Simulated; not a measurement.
GeSi, triplet, at a GFN2-xTB geometry; BLYP/6-31G* in the program.

The program was given this input:
Input for the program:
```yaml
crystal:
  periodic: [false, false, false]
  atoms:
    - {symbol: Si, position_ang: [-0.00000000, -0.00000000, -1.58456103]}
    - {symbol: Ge, position_ang: [0.00000000, 0.00000000, 0.69324545]}
basis:
  gaussian:
    orbitals: 6-31G*
hamiltonian:
  xc: blyp
magnetization: {spin_polarized: true, initial_magnetization: 2}
scf: {lower_state_search: off}
```

What the program printed (banner, timings and long lists left out):

```
Functional definition: BLYP
these checks for a lower state are left out or cut short: stability, starts, cluster_reference, orbital_swaps, neighbouring_geometries, increment
553 factors; their error is unknown
mean field evaluation 1: about -64386.4903 eV, gradient 1.1e1 eV
mean field evaluation 2: about -64386.0867 eV, gradient 1.3e1 eV
mean field evaluation 4: about -64386.9603 eV, gradient 1.2e0 eV
mean field evaluation 8: about -64386.9415 eV, gradient 1.0e-1 eV
mean field evaluation 16: about -64386.9416 eV, gradient 3.5e-5 eV
mean field -64386.94157151 eV, -2366.1764597165 hartree, gradient 3.4e-6 eV, S^2 2.002489; 0 other end points of the search recorded, 0 dependent functions left out
reference -64386.94180389 eV, -2366.1764682563 hartree; 24, 22 occupied and 30, 32 virtual orbitals, 553 factors
Total energy: -64386.94180389 eV, -2366.1764682563 hartree
Checks for a lower state left out: stability, starts, cluster_reference, orbital_swaps, neighbouring_geometries, increment
```
